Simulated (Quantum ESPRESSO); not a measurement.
```yaml
crystal:
  lattice:
    - [0.00000, 5.94837, 5.94837]
    - [5.94837, 0.00000, 5.94837]
    - [5.94837, 5.94837, 0.00000]
  atoms:
    - { symbol: Cs, position: [0.75000, 0.75000, 0.75000] }
    - { symbol: Cs, position: [0.25000, 0.25000, 0.25000] }
    - { symbol: Rb, position: [0.50000, 0.50000, 0.50000] }
    - { symbol: Sc, position: [0.00000, 0.00000, 0.00000] }
    - { symbol: Br, position: [0.77603, 0.22397, 0.22397] }
    - { symbol: Br, position: [0.22397, 0.77603, 0.77603] }
    - { symbol: Br, position: [0.22397, 0.77603, 0.22397] }
    - { symbol: Br, position: [0.77603, 0.22397, 0.77603] }
    - { symbol: Br, position: [0.22397, 0.22397, 0.77603] }
    - { symbol: Br, position: [0.77603, 0.77603, 0.22397] }
```
Geometry: a computed entry of the Materials Project; it was not checked against measured cells. It is Cs2RbScBr6 in Fm-3m; whether this form has been observed was not checked. Stability against distortions was not tested. The run has no spin polarisation.

A lattice sum over point charges, one formal value an element (Cs +1, Rb +1, Sc +3, Br -1), with no Sternheimer factor, costs far less than a self-consistent run. Taken along the main axis of each site's self-consistent tensor, it gives:

```json
[
 {"site": "Br (atoms 5, 6, 7, 8, 9, 10)", "V along that axis, point charges (a.u.)": "0.040"}
]
```

Task: How do the values of a PBE PAW density (pw.x of a modified build of Quantum ESPRESSO, JTH datasets) with the all-electron reconstruction of Petrilli and co-workers compare?

Result: 
```tsv
site	Vzz, PAW (a.u.)	PAW over point charges
Br	1.186	30
```
  Cores are frozen. Against all-electron runs on small test molecules, this scheme's |Vzz| missed by −5 % on Br.
